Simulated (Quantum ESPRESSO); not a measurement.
Quantum ESPRESSO run on NiSb (P6_3/mmc, 4 atoms in the cell): self-consistent single point

Computed with PBE, PSlibrary PAW (PBE) pseudopotentials (plane waves; Quantum ESPRESSO).

Input:

```fortran
&control
   calculation = 'scf',
   prefix = 'run',
   outdir = './out',
   pseudo_dir = './',
   tprnfor = .true.,
   tstress = .true.,
/
&system
   ibrav = 0,
   nat = 4,
   ntyp = 2,
   ecutwfc = 50,
   ecutrho = 300,
   occupations = 'smearing',
   smearing = 'gauss',
   degauss = 0.0147,
/
&electrons
   conv_thr = 1.0d-10,
   mixing_beta = 0.7,
/
ATOMIC_SPECIES
Ni    58.6934  Ni.pbe-n-kjpaw_psl.1.0.0.UPF
Sb   121.7600  Sb.pbe-n-kjpaw_psl.1.0.0.UPF
ATOMIC_POSITIONS crystal
Ni    0.000000000    0.000000000    0.500000000
Ni    0.000000000    0.000000000    0.000000000
Sb    0.333333333    0.666666667    0.250000000
Sb    0.666666667    0.333333333    0.750000000
K_POINTS automatic
8 8 5  0 0 0
CELL_PARAMETERS angstrom
   1.978362144    -3.426623750     0.000000000
   1.978362144     3.426623750     0.000000000
   0.000000000     0.000000000     5.164884000
```

Output, abridged:

```
     file Ni.pbe-n-kjpaw_psl.1.0.0.UPF: wavefunction(s)  4S 3D renormalized
     file Sb.pbe-n-kjpaw_psl.1.0.0.UPF: wavefunction(s)  5S renormalized
     Message from routine setup:
     using ibrav=0 with symmetry is DISCOURAGED, use correct ibrav instead
     G-vector sticks info
     --------------------
     sticks:   dense  smooth     PW     G-vecs:    dense   smooth      PW
     Sum        1159     769    223                41543    22591    3533

     bravais-lattice index     =            0
     lattice parameter (alat)  =       7.4771  a.u.
     unit-cell volume          =     472.5626 (a.u.)^3
     number of atoms/cell      =            4
     number of atomic types    =            2
     number of electrons       =        30.00
     number of Kohn-Sham states=           19
     kinetic-energy cutoff     =      50.0000  Ry
     charge density cutoff     =     300.0000  Ry
     scf convergence threshold =      1.0E-10
     mixing beta               =       0.7000
     number of iterations used =            8  plain     mixing
     Exchange-correlation= SLA  PW   PBX  PBC
                           (   1   4   3   4   0   0   0)

     crystal axes: (cart. coord. in units of alat)
               a(1) = (   0.500000  -0.866025   0.000000 )
               a(2) = (   0.500000   0.866025   0.000000 )
               a(3) = (   0.000000   0.000000   1.305343 )

     reciprocal axes: (cart. coord. in units 2 pi/alat)
               b(1) = (  1.000000 -0.577350  0.000000 )
               b(2) = (  1.000000  0.577350 -0.000000 )
               b(3) = ( -0.000000  0.000000  0.766082 )

     ./Ni.pbe-n-kjpaw_psl.1.0.0.UPF
     Pseudo is Projector augmented-wave + core cor, Zval = 10.0
     Shape of augmentation charge: PSQ
     Using radial grid of 1195 points,  6 beta functions with:
     Q(r) pseudized with 0 coefficients

     ./Sb.pbe-n-kjpaw_psl.1.0.0.UPF
     Pseudo is Projector augmented-wave + core cor, Zval =  5.0
     Shape of augmentation charge: PSQ
     Using radial grid of 1243 points,  6 beta functions with:
     Q(r) pseudized with 0 coefficients

     atomic species   valence    mass     pseudopotential
     Ni               10.00    58.69340     Ni( 1.00)
     Sb                5.00   121.76000     Sb( 1.00)

     24 Sym. Ops., with inversion, found (12 have fractional translation)

   Cartesian axes

     site n.     atom                  positions (alat units)
         1        Ni     tau(   1) = (   0.0000000   0.0000000   0.6526717  )
         2        Ni     tau(   2) = (   0.0000000   0.0000000   0.0000000  )
         3        Sb     tau(   3) = (   0.5000000   0.2886751   0.3263359  )
         4        Sb     tau(   4) = (   0.5000000  -0.2886751   0.9790076  )

     number of k points=    30  Gaussian smearing, width (Ry)=  0.0147
                       cart. coord. in units 2pi/alat
        k(    1) = (   0.0000000   0.0000000   0.0000000), wk =   0.0062500
        k(    2) = (   0.0000000   0.0000000   0.1532164), wk =   0.0125000
        k(    3) = (   0.0000000   0.0000000   0.3064328), wk =   0.0125000
   [... 27 lines left out ...]

     Dense  grid:    41543 G-vectors     FFT dimensions: (  45,  45,  54)

     Smooth grid:    22591 G-vectors     FFT dimensions: (  36,  36,  48)

     Initial potential from superposition of free atoms

     starting charge      29.9983, renormalised to      30.0000

     Self-consistent Calculation

     iteration #  1     ecut=    50.00 Ry     beta= 0.70
     Davidson diagonalization with overlap
     ethr =  1.00E-02,  avg # of iterations =  3.2

     total energy              =   -1065.64216962 Ry
     estimated scf accuracy    <       1.59258485 Ry

     iteration #  2     ecut=    50.00 Ry     beta= 0.70
     Davidson diagonalization with overlap
     ethr =  5.31E-03,  avg # of iterations =  6.4

     total energy              =   -1062.83941814 Ry
     estimated scf accuracy    <      40.20529274 Ry

     iteration #  3     ecut=    50.00 Ry     beta= 0.70
     Davidson diagonalization with overlap
     ethr =  5.31E-03,  avg # of iterations =  5.0

     total energy              =   -1066.77544709 Ry
     estimated scf accuracy    <       0.00873942 Ry

   [... 8 blocks of this kind left out ...]

     iteration # 12     ecut=    50.00 Ry     beta= 0.70
     Davidson diagonalization with overlap
     ethr =  3.29E-12,  avg # of iterations =  3.8

     total energy              =   -1066.81602767 Ry
     estimated scf accuracy    <          9.1E-10 Ry

     iteration # 13     ecut=    50.00 Ry     beta= 0.70
     Davidson diagonalization with overlap
     ethr =  3.03E-12,  avg # of iterations =  1.3

     End of self-consistent calculation

          k = 0.0000 0.0000 0.0000 (  2859 PWs)   bands (ev):

    -2.2036   2.1993   4.4811   6.8035   6.8035   7.5544   8.1450   8.1450
     8.5907   8.5907   9.3595   9.3595  10.6193  11.1747  11.1747  13.0869
    13.0869  13.7422  14.5577

          k = 0.0000 0.0000 0.1532 (  2830 PWs)   bands (ev):

    -1.9813   1.1487   5.7535   6.9339   6.9339   7.6834   8.2294   8.2294
     8.3690   8.3690   9.1279   9.1279  10.4321  11.6031  11.6031  13.0641
    13.0641  13.4772  14.1357

   [... 28 blocks of this kind left out ...]

     the Fermi energy is    10.6155 ev

!    total energy              =   -1066.81602767 Ry
     estimated scf accuracy    <          4.1E-12 Ry
     smearing contrib. (-TS)   =      -0.00357339 Ry
     internal energy E=F+TS    =   -1066.81245429 Ry

     The total energy is F=E-TS. E is the sum of the following terms:
     one-electron contribution =     -62.36306099 Ry
     hartree contribution      =      65.94984097 Ry
     xc contribution           =    -108.22538520 Ry
     ewald contribution        =    -135.41692737 Ry
     one-center paw contrib.   =    -826.75692169 Ry

     convergence has been achieved in  13 iterations

     Forces acting on atoms (cartesian axes, Ry/au):

     atom    1 type  1   force =     0.00000000    0.00000000    0.00000000
   [... zero for the other atoms too ...]

     Total force =     0.000000     Total SCF correction =     0.000000

          total   stress  (Ry/bohr**3)                   (kbar)     P=        6.21
   0.00006751   0.00000000   0.00000000            9.93        0.00        0.00
   0.00000000   0.00006751   0.00000000            0.00        9.93        0.00
   0.00000000   0.00000000  -0.00000830            0.00        0.00       -1.22

   JOB DONE.
```

The run converged in 13 iterations.

The starting cell has typed, rounded lattice constants, without a prior relaxation at this level. Its lattice was rescaled by a random factor within 2.5 % of one. Spin polarisation is off.

Cost on one core of a shared machine: roughly 80 s.
